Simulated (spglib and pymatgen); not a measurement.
This cell was written in a non-standard basis with a shifted origin.

```yaml
crystal:
  lattice:
    - [20.57508, 0.57935, 3.42266]
    - [1.08092, -3.67615, 0.97972]
    - [-0.53524, 0.95747, -3.79988]
  atoms:
    - { symbol: Er, position: [0.33076, 0.28832, 0.00633] }
    - { symbol: Er, position: [0.83076, 0.78832, 0.50633] }
    - { symbol: P, position: [0.91404, 0.37170, 0.92295] }
    - { symbol: P, position: [0.74748, 0.20493, 0.08972] }
    - { symbol: P, position: [0.58076, 0.70498, 0.58967] }
    - { symbol: P, position: [0.24748, 0.03826, 0.25639] }
    - { symbol: P, position: [0.41404, 0.53837, 0.75628] }
    - { symbol: P, position: [0.08076, 0.87165, 0.42300] }
    - { symbol: Zn, position: [0.45909, 0.82665, 0.46800] }
    - { symbol: Zn, position: [0.08076, 0.20498, 0.08967] }
    - { symbol: Zn, position: [0.20243, 0.74998, 0.54467] }
    - { symbol: Zn, position: [0.58076, 0.37165, 0.92300] }
    - { symbol: Zn, position: [0.95909, 0.99332, 0.30133] }
    - { symbol: Zn, position: [0.70243, 0.58331, 0.71134] }
```

Task: What is the symmetry of this crystal? Give space group, standard cell and sites.

Result: Hexagonal, point group 6/mmm, Pearson symbol hP14; the primitive cell holds 14 atoms. Sites, in one of the equivalent choices of origin:

Space group P6₃/mmc (No. 194); a = b = 3.9550 Å, c = 19.7093 Å, α = β = 90.00°, γ = 120.00°

| atom | site | symmetry | x | y | z |
|---|---|---|---|---|---|
| Er | 2a | -3m. | 0.0000 | 0.0000 | 0.0000 |
| Zn | 2d | -6m2 | 0.6667 | 0.3333 | 0.2500 |
| Zn | 4f | 3m. | 0.3333 | 0.6667 | 0.1283 |
| P | 4f | 3m. | 0.6667 | 0.3333 | 0.0833 |
| P | 2c | -6m2 | 0.3333 | 0.6667 | 0.2500 |

The structure is the DFT-relaxed one (GGA, GGA+U or r2SCAN) of Materials Project entry mp-1212805. By spglib and pymatgen, symprec 0.01 Å.
